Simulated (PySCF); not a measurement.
HCl5Si2, singlet, at the geometry of the source list; MP2/6-31G run with PySCF.

The PySCF input:
```python
from pyscf import gto, scf, mp

mol = gto.M(
    atom='''
Cl    1.659000   -1.918400    0.814200
Si    1.177900   -0.199100   -0.106600
Cl    2.197900    1.301600    0.755400
Si   -1.123900    0.188200    0.005400
Cl   -1.837000    0.341900    1.891300
Cl   -1.586300    1.904500   -0.964400
Cl   -2.125500   -1.317300   -0.905700
H     1.637900   -0.301300   -1.489500
''',
    basis='6-31g',
    charge=0,
    spin=0,
    verbose=4,
)

mf = scf.RHF(mol)
mf.kernel()

pt = mp.MP2(mf)
pt.kernel()
print('E(MP2) = %.10f' % pt.e_tot)
mf.analyze()
```

The log (banner, timings and long lists left out):

```
PySCF version 2.14.0

[INPUT] verbose = 4
[INPUT] num. atoms = 8
[INPUT] num. electrons = 114
[INPUT] charge = 0
[INPUT] spin (= nelec alpha-beta = 2S) = 0
[INPUT] symmetry False subgroup None
[INPUT] Mole.unit = angstrom
[INPUT] Symbol           X                Y                Z      unit          X                Y                Z       unit  Magmom
[...]
nuclear repulsion = 940.564903250429
number of shells = 51
number of NR pGTOs = 326
number of NR cGTOs = 93
basis = 6-31g
ecp = {}

******** <class 'pyscf.scf.hf.RHF'> ********
method = RHF
initial guess = minao
damping factor = 0
level_shift factor = 0
DIIS = <class 'pyscf.scf.diis.CDIIS'>
diis_start_cycle = 1
diis_space = 8
diis_damp = 0
SCF conv_tol = 1e-09
SCF conv_tol_grad = None
SCF max_cycles = 50
direct_scf = True
direct_scf_tol = 1e-13
Set gradient conv threshold to 3.16228e-05
Initial guess from minao.
init E= -2877.14059614243
[...]
cycle= 1 E= -2875.66143909849  delta_E= 1.48  |g|= 0.563  |ddm|= 3.08
[...]
cycle= 2 E= -2875.78789875287  delta_E= -0.126  |g|= 0.227  |ddm|= 1.83
[...]
cycle= 3 E= -2875.8074912976  delta_E= -0.0196  |g|= 0.0278  |ddm|= 0.537
[...]
cycle= 4 E= -2875.80806921632  delta_E= -0.000578  |g|= 0.00688  |ddm|= 0.097
[...]
cycle= 5 E= -2875.80811692766  delta_E= -4.77e-05  |g|= 0.0015  |ddm|= 0.0341
[...]
cycle= 6 E= -2875.80811946952  delta_E= -2.54e-06  |g|= 0.000346  |ddm|= 0.00956
[...]
cycle= 7 E= -2875.80811956658  delta_E= -9.71e-08  |g|= 9.88e-05  |ddm|= 0.00163
[...]
cycle= 8 E= -2875.80811957334  delta_E= -6.76e-09  |g|= 1.95e-05  |ddm|= 0.000394
[...]
cycle= 9 E= -2875.8081195737  delta_E= -3.56e-10  |g|= 4.58e-06  |ddm|= 0.000105
[...]
Extra cycle  E= -2875.80811957374  delta_E= -3.68e-11  |g|= 1.98e-06  |ddm|= 1.66e-05
converged SCF energy = -2875.80811957374

******** <class 'pyscf.mp.mp2.RMP2'> ********
nocc = 57, nmo = 93
E(RMP2) = -2876.12598951392  E_corr = -0.317869940182189
E(SCS-RMP2) = -2876.12112578842  E_corr = -0.313006214682248
E_corr(same-spin) = -0.0789665925419759
E_corr(oppo-spin) = -0.238903347640213
E(MP2) = -2876.1259895139
**** SCF Summaries ****
Total Energy =                       -2875.808119573735439
Nuclear Repulsion Energy =             940.564903250429438
One-electron Energy =                -5851.277508505738297
Two-electron Energy =                 2034.904485681573533
Two-electron Coulomb Energy =         2214.079902125920398
DFT Exchange-Correlation Energy =     -179.175416444346865
HOMO-LUMO gap [eV] =                    13.542761639761116
**** MO energy ****
[...]
 ** Mulliken pop on meta-lowdin orthogonal AOs  **
 ** Mulliken pop  **
 ** Mulliken atomic charges  **
charge of    0Cl =     -0.26282
charge of    1Si =      0.61289
charge of    2Cl =     -0.26284
charge of    3Si =      0.72416
charge of    4Cl =     -0.24776
charge of    5Cl =     -0.25735
charge of    6Cl =     -0.25734
charge of    7H =     -0.04894
Dipole moment(X, Y, Z, Debye):  0.94940, -0.19107, -1.73749
```
